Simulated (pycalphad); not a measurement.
An equivalent pycalphad script:

```python
from pycalphad import Database, equilibrium, calculate, variables as v
import numpy as np
db = Database('COST507.tdb')
comps = ['CU', 'CR', 'VA']
phases = ['BCC_A2', 'FCC_A1', 'LIQUID']
eq = equilibrium(db, comps, phases, {v.X('CR'): 0.701, v.T: np.arange(2400, 499, -50), v.P: 101325, v.N: 1}, output=['HM', 'SM'])
```

All values are pycalphad results on the COST 507 light-alloy database (1999) (1 atm), not direct measurements. The database dates from 1999; later assessments differ in places, in temperatures and in the compounds included. Phase fractions are per mole of atoms. Kinetics are ignored, which matters at the lower temperatures.

Results at three of the temperatures:

```
T = 1900.00 K, P = 101325 Pa, N = 1 mol of atoms
G = -106414 J/mol, H = 75399 J/mol, S = 95.69 J/(mol K)  (SER reference)
chemical potentials (J/mol): Cu -124169, Cr -98841
phase             fraction      x(Cu)      x(Cr)
LIQUID              0.8077     0.3702     0.6298
BCC_A2              0.1923   1.55e-06     1.0000
```

```
T = 1150.00 K, P = 101325 Pa, N = 1 mol of atoms
G = -48735 J/mol, H = 24026 J/mol, S = 63.27 J/(mol K)  (SER reference)
chemical potentials (J/mol): Cu -56423, Cr -45455
phase             fraction      x(Cu)      x(Cr)
BCC_A2              0.7005   6.28e-10     1.0000
FCC_A1              0.2995     0.9982     0.0018
```

```
T = 550.00 K, P = 101325 Pa, N = 1 mol of atoms
G = -16638 J/mol, H = 6389 J/mol, S = 41.87 J/(mol K)  (SER reference)
chemical potentials (J/mol): Cu -20371, Cr -15046
phase             fraction      x(Cu)      x(Cr)
BCC_A2              0.7010      1e-14     1.0000
FCC_A1              0.2990     1.0000    3.3e-08
```

Changes of the phase set, refined by bisection:

| T (K) | phases above | phases below |
|---|---|---|
| 1929.5 | liquid | bcc + liquid |
| 1347 ± 3 | bcc + liquid | bcc + fcc |

FCC_A1 is fcc; BCC_A2 is bcc.
